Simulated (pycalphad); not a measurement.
CALPHAD calculation (pycalphad, COST 507 light-alloy database (1999)), 1 atm. These are 1990s assessments: newer ones move some temperatures and phases. Kinetics are ignored, which matters at the lower temperatures.

Molar enthalpy of V-15.45Zr (at.%) in equilibrium (SER reference):

```csv
T (K),H (kJ/mol),phases
2400,90.69,LIQUID
2300,86.03,LIQUID
2200,81.36,LIQUID
2100,76.77,LIQUID
2050,74.55,LIQUID
2000,71.94,LIQUID + BCC_A2
1900,59.80,LIQUID + BCC_A2
1800,53.09,BCC_A2 + LIQUID
1700,48.11,BCC_A2 + LIQUID
1600,43.85,BCC_A2 + LIQUID
1550,38.00,BCC_A2 + V2ZR
1500,36.10,BCC_A2 + V2ZR
1400,32.42,BCC_A2 + V2ZR
1300,28.89,BCC_A2 + V2ZR
1200,25.50,BCC_A2 + V2ZR
1100,22.23,BCC_A2 + V2ZR
1000,19.08,BCC_A2 + V2ZR
900,16.03,BCC_A2 + V2ZR
800,13.07,BCC_A2 + V2ZR
700,10.20,BCC_A2 + V2ZR
600,7.40,BCC_A2 + V2ZR
500,4.68,BCC_A2 + V2ZR
```

Cooling from 2050 K to 1550 K, across the freezing range, releases 36.5 kJ/mol, or 639 J/g. The slope is 44 J/(mol K) in the liquid and 38 J/(mol K) just below the solidus, where it includes any heat of precipitation. Liquidus 2003 K, solidus 1553 K. Changes were sought between steps of 50 K, so a narrower field can be missed.

Database names, with the compositions (at.%) that they take in these runs: V2ZR: V 67 Zr 33. BCC_A2 is bcc.
